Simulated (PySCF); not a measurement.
FSi, SMILES [Si]F (connectivity only; charge and spin as stated), charge +1, multiplicity 1. Heavy atoms are numbered as in [Si:1][F:2].

Coordinates come from a B3LYP-D3(BJ)/def2-TZVPD optimisation.

Calculation: PBE/def2-TZVPD (PySCF).

Mulliken values depend strongly on the basis, most of all with diffuse functions as here. Atomic charges (e), one atom of each kind:

| atom | Mulliken | IAO |
|---|---|---|
| Si1 | 0.98 | (withheld) |
| F2 | 0.02 | (withheld) |

Problem. Some entries are withheld; supply them. (An estimate is asked for; the answer gives what the named calculation found.)

Solution. 
- Si1, IAO: 1.36
- F2, IAO: -0.36
